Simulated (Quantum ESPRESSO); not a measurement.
Quantum ESPRESSO is run on BaSnO3 (Pm-3m, 5 atoms in the cell), and the run fails. The aim is a self-consistent single point with DFT, PBEsol, plane waves, GBRV 1.5 ultrasoft (PBESOL) pseudopotentials.

Cell that was meant: a = 4.1257 Å, b = 4.1257 Å, c = 4.1257 Å, α = 90.00°, β = 90.00°, γ = 90.00°.

Part of the input:

```fortran
   ecutwfc = 40,
   ecutrho = 200,
   occupations = 'smearing',
   smearing = fermi-dirac,
   degauss = 0.00147,
/
&electrons
```

The program printed (abridged):

```
     This program is part of the open-source Quantum ESPRESSO suite
     for quantum simulation of materials; please cite

 %%%%%%%%%%%%%%%%%%%%%%%%%%%%%%%%%%%%%%%%%%%%%%%%%%%%%%%%%%%%%%%%%%%%%%%%%%%%%%
     Error in routine  read_namelists (1):
      bad line in namelist &system: "   degauss = 0.00147," (error could be in the previous line)
 %%%%%%%%%%%%%%%%%%%%%%%%%%%%%%%%%%%%%%%%%%%%%%%%%%%%%%%%%%%%%%%%%%%%%%%%%%%%%%

     stopping ...
```

Problem. Read the log: what does the program object to, and what is the fix?

Solution. The fault is a string without quotes in a namelist. Fortran namelists need character values in quotes. To fix it, quote the value. The program stopped before any SCF iteration.

The sound input it was made from differs as follows (other fixes are possible):
```diff
-   smearing = fermi-dirac,
+   smearing = 'fermi-dirac',
```

With that input, the run converged in 12 iterations: free energy E − TS -4437.6548 eV; top of the valence band (on the code's own zero) 10.11 eV; gap on the k-point mesh 0.80 eV; pressure 0.37 GPa (DFT, PBEsol, plane waves, GBRV 1.5 ultrasoft (PBESOL) pseudopotentials).

On the sound input: the starting cell comes from a database of computed structures (which also holds hypothetical and non-ambient phases and stackings), without a prior relaxation at this level. Its lattice was rescaled by a random factor within 2.5 % of one.
